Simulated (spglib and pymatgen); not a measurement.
Here is the system:

```
CELL_PARAMETERS angstrom
     -4.66916     4.75244     4.91491
      4.66916    -4.75244     4.91491
      4.66916     4.75244    -4.91491
ATOMIC_POSITIONS crystal
  Er 0.18668 0.28961 0.47629
  Er 0.81332 0.71039 0.52371
  Er 0.81332 0.28961 0.10293
  Er 0.18668 0.71039 0.89707
  Er 0.31545 0.61589 0.30044
  Er 0.68455 0.38411 0.69956
  Er 0.31545 0.01501 0.69956
  Er 0.68455 0.98499 0.30044
  Er 0.44326 0.22964 0.21362
  Er 0.55674 0.77036 0.78638
  Er 0.01602 0.22964 0.78638
  Er 0.98398 0.77036 0.21362
  In 0.50000 0.50000 0.00000
  In 0.00000 0.00000 0.00000
  Co 0.11073 0.61073 0.50000
  Co 0.88927 0.38927 0.50000
  Co 0.38203 0.00000 0.38203
  Co 0.61797 0.00000 0.61797
```

Task: Reduce this cell to its standard setting and name the space group.

Result: Orthorhombic, point group mmm, Pearson symbol oI36; the primitive cell holds 18 atoms. Sites, in one of the equivalent choices of origin:

Space group Immm (No. 71); a = 9.3383 Å, b = 9.5049 Å, c = 9.8298 Å, α = 90.00°, β = 90.00°, γ = 90.00°

```
atom  site  symmetry       x       y       z
----  ----  --------  ------  ------  ------
Er      8n       ..m  0.2896  0.1867  0.0000
Er      8m       .m.  0.3004  0.0000  0.3154
Er      8l       m..  0.0000  0.2136  0.2296
In      2c       mmm  0.0000  0.0000  0.5000
In      2a       mmm  0.0000  0.0000  0.0000
Co      4j       mm2  0.5000  0.0000  0.1107
Co      4g       m2m  0.0000  0.3820  0.0000
```

Structure: Materials Project mp-1213258, relaxed with DFT. Worked out with spglib and pymatgen to 0.01 Å.
